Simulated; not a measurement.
**Lattice dynamics of (BeTe)1(CuBr)3 [001] superlattice, started as zinc blende**

How does (BeTe)1(CuBr)3 [001] superlattice, started as zinc blende vibrate, and is this structure a minimum?

Method: DFT PBE, scalar-relativistic, plane waves, PAW.

The structure was built from a prototype and need not be the compound's stable phase.

### Step 1. The structure

The structure is orthorhombic, space group Pmm2 (No. 25). The conventional cell has a = 4.013 Å, b = 4.013 Å, c = 11.350 Å, α = 90.00°, β = 90.00°, γ = 90.00°. Be has 2 Br at 2.46 Å and 2 Te at 2.46 Å nearest. Nearest to Br lie 4 Cu at 2.46 Å. Nearest to Br lie 2 Be at 2.46 Å and 2 Cu at 2.46 Å. Nearest to Cu lie 2 Br at 2.46 Å and 2 Te at 2.46 Å. Cu has 4 Br at 2.46 Å nearest. Farther neighbours and most contacts between anions are not listed.

As a file:

```cif
data_structure
_symmetry_space_group_name_H-M 'P 1'
_symmetry_Int_Tables_number 1
_cell_length_a 4.0128
_cell_length_b 4.0128
_cell_length_c 11.3500
_cell_angle_alpha 90.000
_cell_angle_beta 90.000
_cell_angle_gamma 90.000
_cell_volume 182.77
loop_
_atom_site_label
_atom_site_type_symbol
_atom_site_fract_x
_atom_site_fract_y
_atom_site_fract_z
_atom_site_occupancy
Be1 Be 0.00000 0.00000 0.00000 1
Br2 Br 0.00000 0.50000 0.37500 1
Br3 Br 0.50000 0.00000 0.62500 1
Br4 Br 0.00000 0.50000 0.87500 1
Cu5 Cu 0.50000 0.50000 0.25000 1
Cu6 Cu 0.00000 0.00000 0.50000 1
Cu7 Cu 0.50000 0.50000 0.75000 1
Te8 Te 0.50000 0.00000 0.12500 1
```

### Step 2. Coarse relaxation

A rough relaxation comes first, because large forces or stress need no tight tolerances yet.

input.yaml reads:

```yaml
crystal:
  lattice:
    - [2.8375, 2.8375, 0.0]
    - [-2.8375, 2.8375, 0.0]
    - [0.0, 0.0, 11.35]
  atoms:
    - { symbol: Be, position: [0.0, 0.0, 0.0] }
    - { symbol: Br, position: [0.0, 0.5, 0.375] }
    - { symbol: Br, position: [0.5, 0.0, 0.625] }
    - { symbol: Br, position: [0.0, 0.5, 0.875] }
    - { symbol: Cu, position: [0.5, 0.5, 0.25] }
    - { symbol: Cu, position: [0.0, 0.0, 0.5] }
    - { symbol: Cu, position: [0.5, 0.5, 0.75] }
    - { symbol: Te, position: [0.5, 0.0, 0.125] }
kpoints:
  mp_grid: { grid: [6, 6, 2] }
hamiltonian:
  xc: pbe
scf:
  occupations: { method: gaussian, width: 0.1 }
output:
  forces: true
  stress: true
  eigenvalues: true
relax:
  adjacent_minimum: "off"
  f_tol: 0.05
  max_steps: 80
  cell: { stress_tol: 0.5 }
```

Command:

```
> dft run input.yaml --threads 8 --pin off --max-ram 14336MiB --backend cpu --events-out ev --progress --plain --runs-dir out
```

Numbers of over 12 decimals in the logs are rounded to 6 here.

What it wrote:

```text
The last accepted step is kept in <dir> (removed where the run ends without a failure and the disk answers)
Engine: dft, x86_64-unknown-linux-gnu
Pseudopotentials: kind: paw
Pseudopotential: Be, paw, valence charge 2, recommended cutoff 420 eV (normal), Be.paw
Pseudopotential: Br, paw, valence charge 7, recommended cutoff 420 eV (normal), Br.paw
[...]
- [-2.922531, 2.922531, 0]
    - [0, 0, 11.339992]
  atoms:
    - { symbol: Be, position: [0, 0, 0.00417186] }
    - { symbol: Br, position: [0, 0.500000, 0.382372] }
    - { symbol: Br, position: [0.500000, 0, 0.632307] }
    - { symbol: Br, position: [0, 0.500000, 0.881656] }
    - { symbol: Cu, position: [0.500000, 0.500000, 0.241146] }
    - { symbol: Cu, position: [0, 0, 0.495820] }
    - { symbol: Cu, position: [0.500000, 0.500000, 0.748323] }
    - { symbol: Te, position: [0.500000, 0, 0.114205] }
[key lines of the parts left out:]
SCF converged after 7 iterations
Free energy (F): -35299.698479 eV
Fermi energy:    7.408844 eV
P = ⅓ Tr σ = 0.0502 GPa (0.502 kbar)
```

Wall time 38 s (8 threads of Intel Xeon Platinum 8488C (Sapphire Rapids), shared host); peak memory 0.95 GiB; 4.5 min of CPU time.

The steps of the relaxation:

```
step  energy less that of the first step (eV)  largest force component (eV/Å)  pressure (GPa)  volume (Å³)
   1                                   0.0000                          1.5018            1.29       182.77
   2                                  -0.1174                          0.6763            1.35       183.24
   3                                  -0.1745                          0.1404            0.28       186.54
   4                                  -0.1802                          0.1047            0.06       187.52
   5                                  -0.1858                          0.0267            0.06       187.97
  6*                                  -0.1871                          0.0267            0.05       187.97
```

Relaxation steps marked * repeat the geometry before them on a plane-wave basis chosen anew for their cell, so energy and pressure can jump there.

The run keeps the 4 symmetry operations that it works with, so distortions that break them were not tested.

| conventional cell, symmetrised | before | after | change |
| --- | --- | --- | --- |
| a (Å) | 4.013 | 4.011 | -0.1 % |
| b (Å) | 4.013 | 4.133 | +3.0 % |
| c (Å) | 11.350 | 11.340 | -0.1 % |
| volume (Å³/atom) | 22.85 | 23.50 | +2.8 % |

The atoms that moved most (Å, as changes of fractional coordinates times the final cell):

```
atom     dx     dy      dz  length
 Te8  0.000  0.000  -0.122   0.122
 Cu5  0.000  0.000  -0.100   0.100
 Br2  0.000  0.000   0.084   0.084
 Br3  0.000  0.000   0.083   0.083
 Br4  0.000  0.000   0.075   0.075
 Cu6  0.000  0.000  -0.047   0.047
 Be1  0.000  0.000   0.047   0.047
 Cu7  0.000  0.000  -0.019   0.019
```

This step gave:

```yaml
pressure: 0.05022 GPa
volume_per_atom: 23.50 Å³
gap_on_the_k_mesh: 0.2401 eV
direct_gap_on_mesh: 0.4000 eV
```

In this step the volume went from 22.85 to 23.50 Å³/atom.

### Step 3. Bringing the structure to rest

Harmonic phonons are second derivatives at a point where the forces vanish, and they are wanted at zero stress, so atoms and cell are relaxed first.

input.yaml reads:

```yaml
crystal:
  lattice:
    - [2.8359350484, 2.8359350484, 0.0]
    - [-2.9225311509, 2.9225311509, 0.0]
    - [0.0, 0.0, 11.3399922904]
  atoms:
    - { symbol: Be, position: [0.0, 0.0, 0.0041718558] }
    - { symbol: Br, position: [0.0, 0.5, 0.3823716096] }
    - { symbol: Br, position: [0.5, 0.0, 0.6323069066] }
    - { symbol: Br, position: [0.0, 0.5, 0.8816560921] }
    - { symbol: Cu, position: [0.5, 0.5, 0.2411462786] }
    - { symbol: Cu, position: [0.0, 0.0, 0.4958197835] }
    - { symbol: Cu, position: [0.5, 0.5, 0.7483228019] }
    - { symbol: Te, position: [0.5, 0.0, 0.114204672] }
kpoints:
  mp_grid: { grid: [8, 8, 4] }
hamiltonian:
  xc: pbe
scf:
  occupations: { method: gaussian, width: 0.01 }
output:
  forces: true
  stress: true
  eigenvalues: true
  write_density: true
  write_potential: true
  elf: true
  volumetric_format: npy
relax:
  adjacent_minimum: "off"
  f_tol: 0.005
  max_steps: 80
  cell: { stress_tol: 0.05 }
```

What it wrote:

```text
[...]
Crystal: 8 atoms, lattice volume = 187.974 Å³
Basis set: ecut = 420 eV, 3665 PW (Γ), exchange–correlation on 54×60×160 points (8 copies of the dense FFT grid, shifted against one another)
Bands: 58, of which v1, the nominal top of the filled ones, is band 48 counted from 1 (47 counted from 0)
Symmetry: 4 space group operations
[...]
k-points: 75 of 256 (time reversal used)
[...]
SCF iter   1: F=—  HF=-35299.704017 eV  |F-HF|=—  |Δ(HF+E_count)|=         —  Δρ=2.51e-3  dr2=4.52e-2  ethr=1.77e-3  ⟨swp⟩=8.4  Hψ=19135  notcnv=0  defer=14
[...]
SCF iter  10: F=-35299.702628 eV  HF=-35299.702628 eV  |F-HF|=5.24e-8  |Δ(HF+E_count)|=   4.13e-7  Δρ=6.94e-6  dr2=8.39e-8  ethr=1.04e-10  ⟨swp⟩=14.4  Hψ=36632  notcnv=0
SCF 1 converged in 10 iterations: F = -35299.702628 eV  dr2 = 8.39e-8
[...]
relax step   1: F+E_penalty+E_count = -35299.70262808 eV  Δ(F+E_penalty+E_count) = +0.000e0 eV  max|allowed force component| = 2.778e-2 eV/Å  Δτ_max = 0.0000 Å  P = +0.045 GPa  Ω = 187.974 Å³  (10 SCF iters, dr2 threshold 1.00e-7 eV, accepted)
Crystal: 8 atoms, lattice volume = 188.044 Å³
[...]
SCF iter   6: F=-35299.702787 eV  HF=-35299.702787 eV  |F-HF|=3.06e-10  |Δ(HF+E_count)|=   5.63e-8  Δρ=3.47e-6  dr2=2.92e-8  ethr=5.03e-11  ⟨swp⟩=8.8  Hψ=31366  notcnv=0
SCF 2 converged in 6 iterations: F = -35299.702787 eV  dr2 = 2.92e-8
relax step   2: F+E_penalty+E_count = -35299.70278680 eV  Δ(F+E_penalty+E_count) = -1.587e-4 eV  max|allowed force component| = 1.376e-2 eV/Å  Δτ_max = 0.0047 Å  P = +0.019 GPa  Ω = 188.044 Å³  energy of the carried Pulay correction = -1.858e-5 eV  (6 SCF iters, dr2 threshold 4.82e-8 eV, accepted)
Crystal: 8 atoms, lattice volume = 188.129 Å³
[...]
SCF iter   6: F=-35299.702819 eV  HF=-35299.702819 eV  |F-HF|=4.29e-9  |Δ(HF+E_count)|=   1.35e-7  Δρ=1.96e-6  dr2=1.16e-8  ethr=1.23e-11  ⟨swp⟩=8.3  Hψ=31676  notcnv=0
SCF 3 converged in 6 iterations: F = -35299.702819 eV  dr2 = 1.16e-8
relax step   3: F+E_penalty+E_count = -35299.70281867 eV  Δ(F+E_penalty+E_count) = -3.187e-5 eV  max|allowed force component| = 7.127e-3 eV/Å  Δτ_max = 0.0021 Å  P = -0.002 GPa  Ω = 188.129 Å³  energy of the carried Pulay correction = -4.090e-5 eV  (6 SCF iters, dr2 threshold 1.18e-8 eV, accepted)
[...]
relax step   4: F+E_penalty+E_count = -35299.70283272 eV  Δ(F+E_penalty+E_count) = -1.405e-5 eV  max|allowed force component| = 2.887e-3 eV/Å  Δτ_max = 0.0018 Å  P = -0.002 GPa  Ω = 188.127 Å³  energy of the carried Pulay correction = -4.038e-5 eV  (7 SCF iters, dr2 threshold 3.17e-9 eV, accepted)
[...]
SCF iter   7: F=-35299.702864 eV  HF=-35299.702864 eV  |F-HF|=2.18e-11  |Δ(HF+E_count)|=  7.13e-10  Δρ=8.82e-8  dr2=3.62e-11  ethr=1.00e-12  ⟨swp⟩=7.0  Hψ=21384  notcnv=0
SCF 5 converged in 7 iterations: F = -35299.702864 eV  dr2 = 3.62e-11
relax step   5: F+E_penalty+E_count = -35299.70286378 eV  Δ(F+E_penalty+E_count) = -3.106e-5 eV  max|allowed force component| = 2.896e-3 eV/Å  Δτ_max = 0.0000 Å  P = -0.002 GPa  Ω = 188.127 Å³  stress off target by 9.04e-3 GPa  SCF on the basis re-selected at this cell (its energy is not comparable with the rows above)  (7 SCF iters)
[...]
SCF converged after 7 iterations
Free energy (F): -35299.702864 eV
[...]
Internal energy: -35299.702864 eV  (E = F + TS)
E sigma→0 (E₀):  -35299.702864 eV
Fermi energy:    7.389109 eV
[...]
--- Forces (eV/Å), atoms counted from 1 ---
  atom   1  Be     0.00000000    -0.00000000    -0.00030958
  atom   2  Br     0.00000000     0.00000000    -0.00082905
  atom   3  Br     0.00000000     0.00000000    -0.00093522
  atom   4  Br     0.00000000     0.00000000    -0.00289633
  atom   5  Cu     0.00000000     0.00000000     0.00170894
  atom   6  Cu     0.00000000     0.00000000     0.00166949
  atom   7  Cu    -0.00000000     0.00000000     0.00098811
  atom   8  Te     0.00000000     0.00000000     0.00060416
  max |Σ_I F_I| component: 5.14e-7 eV/Å
--- Stress (GPa, compression-positive) ---
       -0.001573      -0.007466      -0.000000
       -0.007466      -0.001573       0.000000
       -0.000000       0.000000      -0.002162
  P = ⅓ Tr σ = -0.0018 GPa (-0.018 kbar)
--- Band table (eV; the first three rows and the last of 75) ---
  k-point 0: bands = [... 44 lower, 6.2791, 6.5961, 6.6347, 7.1162, 7.4997, 8.9212, 9.6065, 9.9221, ... 6 higher]
  k-point 1: bands = [... 44 lower, 6.3295, 6.4843, 6.5427, 7.0797, 7.8242, 8.8248, 9.5141, 9.8772, ... 6 higher]
  k-point 2: bands = [... 44 lower, 6.3678, 6.3813, 6.4614, 7.0394, 8.3399, 8.4839, 9.4166, 9.8346, ... 6 higher]
  k-point 74: bands = [... 44 lower, 5.5488, 5.7292, 5.7954, 5.8533, 9.2579, 10.4582, 10.4674, 10.4680, ... 6 higher]
--- Relaxed structure (4 steps of the walk, 4 accepted, 1 SCFs on fresh bases) ---
[...]
cell:  # Å, volume = 188.1267 Å³
    - [2.836703, 2.836703, 0]
    - [-2.919780, 2.919780, 0]
    - [0, 0.0, 11.356810]
  atoms:
    - { symbol: Be, position: [0, 0, 0.00411881] }
    - { symbol: Br, position: [0, 0.500000, 0.381861] }
    - { symbol: Br, position: [0.5, 0, 0.632028] }
    - { symbol: Br, position: [0, 0.500000, 0.882131] }
    - { symbol: Cu, position: [0.5, 0.500000, 0.241108] }
    - { symbol: Cu, position: [0, 0, 0.496160] }
    - { symbol: Cu, position: [0.5, 0.500000, 0.748522] }
    - { symbol: Te, position: [0.5, 0, 0.114071] }
```

Run time: 64 s. Hardware: 8 threads; peak memory 1.2 GiB; 7.8 min of CPU time.

Relaxation path:

| step | energy less that of the first step (eV) | largest force component (eV/Å) | pressure (GPa) | volume (Å³) |
| --- | --- | --- | --- | --- |
| 1 | 0.0000 | 0.0278 | 0.04 | 187.97 |
| 2 | -0.0002 | 0.0138 | 0.02 | 188.04 |
| 3 | -0.0002 | 0.0071 | 0.00 | 188.13 |
| 4 | -0.0002 | 0.0029 | 0.00 | 188.13 |
| 5* | -0.0002 | 0.0029 | 0.00 | 188.13 |

Relaxation steps marked * repeat the geometry before them on a plane-wave basis chosen anew for their cell, so energy and pressure can jump there.

The run keeps the 4 symmetry operations that it works with, so distortions that break them were not tested.

```csv
"conventional cell, symmetrised",before,after,change
a (Å),4.011,4.012,+0.0 %
b (Å),4.133,4.129,-0.1 %
c (Å),11.340,11.357,+0.1 %
volume (Å³/atom),23.50,23.52,+0.1 %
```

Numbers from this step:

* pressure: -0.001769 GPa
* gap on the k-mesh: 0.2215 eV
* volume per atom: 23.52 Å³
* direct gap on mesh: 0.3834 eV

Electrostatic potential energy in the ac plane at fractional y = 0.000, with atoms of Be and Br and Cu and Te within 0.2 Å of it. With pseudopotentials it is smooth inside the atoms' cores, unlike the true potential.

Ten even steps from '0' (-46 eV) to '9' (11 eV), each cell a mean:
```
24789999999853
78899999999987
99999999999999
99999999999999
99999999999999
99999999999999
99999877889999
99997300148999
99984000006899
89986200037898
34788765688864
00379999998610
00479999999720
56899999999975
99999999999999
99999999999999
99999999999999
99999999999999
99999888899999
99987677668999
99976899976899
88876899986888
56787677767875
02688877888841
```
Columns run along a (4.0 Å; values clipped at the 3rd and 97th percentile), rows up along c (11.4 Å). Atoms in or near the plane, at fractional coordinates: Be at (0.00, 0.00), Br at (0.50, 0.63), Cu at (0.00, 0.50), Te at (0.50, 0.11).

Valence density in the ac plane at fractional y = 0.000, with atoms of Be and Br and Cu and Te within 0.2 Å of it. It is the smooth field of the valence electrons, not physical close to the nuclei.

Ten steps, logarithmic in the rise over the least value, from '0' (0 e/Å³) to '9' (43 e/Å³), each cell a mean:
```
00000000000000
00000000000000
00000000000000
00000000000000
00000000000000
00000000000000
00000111110000
00001222221000
00012210222100
00012222221100
54211122211124
98410000001268
97410000000258
32100000000013
00000000000000
00000000000000
00000000000000
00000000000000
00000011100000
00001234321000
00012567641100
00112577642110
00112244321110
00111111111110
```
Columns run along a (4.0 Å), rows up along c (11.4 Å). Atoms in or near the plane, at fractional coordinates: Be at (0.00, 0.00), Br at (0.50, 0.63), Cu at (0.00, 0.50), Te at (0.50, 0.11).

ELF in the ac plane at fractional y = 0.000, with atoms of Be and Br and Cu and Te within 0.2 Å of it. It is the smooth field of the valence electrons, not physical close to the nuclei.

Values, 24 rows by 14 columns, each cell a mean:
```
0.01 0.05 0.34 0.56 0.62 0.57 0.51 0.49 0.53 0.59 0.61 0.53 0.20 0.04
0.12 0.13 0.17 0.19 0.19 0.18 0.16 0.15 0.16 0.18 0.20 0.19 0.15 0.12
0.09 0.08 0.07 0.05 0.03 0.03 0.02 0.02 0.02 0.03 0.04 0.05 0.07 0.09
0.03 0.03 0.02 0.02 0.01 0.01 0.01 0.02 0.01 0.01 0.01 0.02 0.02 0.03
0.01 0.01 0.01 0.01 0.03 0.05 0.07 0.08 0.06 0.04 0.02 0.01 0.01 0.01
0.01 0.01 0.04 0.10 0.22 0.33 0.42 0.44 0.39 0.31 0.17 0.08 0.02 0.01
0.01 0.04 0.20 0.42 0.64 0.74 0.79 0.80 0.78 0.72 0.56 0.36 0.11 0.03
0.03 0.11 0.43 0.68 0.82 0.79 0.54 0.46 0.65 0.82 0.79 0.64 0.28 0.08
0.08 0.15 0.49 0.77 0.85 0.53 0.03 0.01 0.15 0.67 0.85 0.71 0.33 0.13
0.12 0.13 0.28 0.60 0.86 0.78 0.39 0.29 0.54 0.83 0.80 0.51 0.18 0.13
0.25 0.21 0.14 0.21 0.56 0.78 0.84 0.83 0.83 0.75 0.41 0.17 0.16 0.22
0.78 0.54 0.23 0.15 0.17 0.32 0.49 0.53 0.44 0.28 0.14 0.16 0.32 0.63
0.66 0.46 0.23 0.18 0.14 0.11 0.11 0.12 0.11 0.12 0.15 0.19 0.30 0.53
0.21 0.19 0.17 0.16 0.13 0.07 0.03 0.02 0.04 0.09 0.15 0.16 0.18 0.20
0.12 0.13 0.12 0.10 0.06 0.03 0.01 0.01 0.02 0.04 0.08 0.10 0.12 0.13
0.06 0.06 0.04 0.03 0.02 0.02 0.02 0.02 0.02 0.02 0.02 0.03 0.05 0.06
0.01 0.01 0.01 0.02 0.04 0.06 0.09 0.10 0.08 0.05 0.03 0.02 0.01 0.01
0.01 0.01 0.04 0.10 0.21 0.31 0.39 0.41 0.37 0.29 0.16 0.08 0.02 0.01
0.02 0.04 0.18 0.36 0.53 0.59 0.60 0.60 0.60 0.58 0.48 0.31 0.11 0.03
0.06 0.14 0.39 0.53 0.53 0.48 0.39 0.36 0.42 0.50 0.54 0.51 0.28 0.10
0.17 0.31 0.56 0.55 0.44 0.24 0.05 0.03 0.10 0.31 0.50 0.57 0.48 0.26
0.35 0.55 0.76 0.68 0.46 0.22 0.03 0.02 0.08 0.29 0.55 0.72 0.71 0.48
0.19 0.51 0.88 0.86 0.67 0.49 0.33 0.29 0.38 0.53 0.76 0.88 0.79 0.39
0.01 0.15 0.72 0.88 0.83 0.71 0.58 0.55 0.62 0.75 0.86 0.87 0.51 0.08
```
Columns run along a (4.0 Å), rows up along c (11.4 Å). Atoms in or near the plane, at fractional coordinates: Be at (0.00, 0.00), Br at (0.50, 0.63), Cu at (0.00, 0.50), Te at (0.50, 0.11).

In this step the volume went from 23.50 to 23.52 Å³/atom.

### Step 4. Relaxing to small forces for the phonons

Phonons need a cell at rest on their own settings, so the relaxation is repeated with tight tolerances on forces and stress, using the mesh and the filling of the phonon run that follows.

input.yaml reads:

```yaml
crystal:
  lattice:
    - [2.8367032435, 2.8367032435, 0.0]
    - [-2.9197800866, 2.9197800866, 0.0]
    - [0.0, 0.0, 11.3568097825]
  atoms:
    - { symbol: Be, position: [0.0, 0.0, 0.0041188117] }
    - { symbol: Br, position: [0.0, 0.5, 0.3818612548] }
    - { symbol: Br, position: [0.5, 0.0, 0.6320282599] }
    - { symbol: Br, position: [0.0, 0.5, 0.8821311248] }
    - { symbol: Cu, position: [0.5, 0.5, 0.2411077381] }
    - { symbol: Cu, position: [0.0, 0.0, 0.4961600527] }
    - { symbol: Cu, position: [0.5, 0.5, 0.748521903] }
    - { symbol: Te, position: [0.5, 0.0, 0.114070855] }
kpoints:
  mp_grid: { grid: [8, 8, 4] }
hamiltonian:
  xc: pbe
scf:
  occupations: { method: gaussian, width: 0.01 }
output:
  forces: true
  stress: true
  eigenvalues: true
relax:
  adjacent_minimum: "off"
  f_tol: 0.001
  max_steps: 60
  cell: { stress_tol: 0.01 }
```

What it wrote:

```text
[...]
Crystal: 8 atoms, lattice volume = 188.127 Å³
Basis set: ecut = 420 eV, 3665 PW (Γ), exchange–correlation on 54×60×160 points (8 copies of the dense FFT grid, shifted against one another)
Bands: 58, of which v1, the nominal top of the filled ones, is band 48 counted from 1 (47 counted from 0)
Symmetry: 4 space group operations
[...]
- [2.836571, 2.836571, 0]
    - [-2.919878, 2.919878, 0]
    - [0, 0, 11.355872]
  atoms:
    - { symbol: Be, position: [0, 0, 0.00410533] }
    - { symbol: Br, position: [0, 0.5, 0.381866] }
    - { symbol: Br, position: [0.500000, 0, 0.632004] }
    - { symbol: Br, position: [0, 0.5, 0.882063] }
    - { symbol: Cu, position: [0.5, 0.5, 0.241157] }
    - { symbol: Cu, position: [0, 0, 0.496210] }
    - { symbol: Cu, position: [0.5, 0.5, 0.748515] }
    - { symbol: Te, position: [0.500000, 0, 0.114079] }
[key lines of the parts left out:]
SCF converged after 10 iterations
Free energy (F): -35299.702868 eV
Fermi energy:    7.390200 eV
P = ⅓ Tr σ = 0.0005 GPa (0.005 kbar)
```

Elapsed: 70 s, on 8 threads; peak memory 1.2 GiB; 8.5 min of CPU time.

Little changed from the start: no atom moved by 0.005 Å and no cell edge by 0.1 %.

This step gave:

```yaml
pressure: 5.47e-4 GPa
gap_on_the_k_mesh: 0.2216 eV
volume_per_atom: 23.51 Å³
direct_gap_on_mesh: 0.3836 eV
```

The largest force component left is 0.27 meV/Å and the pressure is 0.001 GPa, within the tolerances set. The cell now holds 23.51 Å³/atom.

(Continued in part 2 of 2.)

[Logs are printed without paths, hosts, clocks, repeated set-up lines and the standing remarks that a program may print on its own settings, such as how far it seeks lower states.]

[Hosts, paths, dates, database ids (printed as entryN), source tags and the programs' standing remarks are cut or masked in the printed files.]
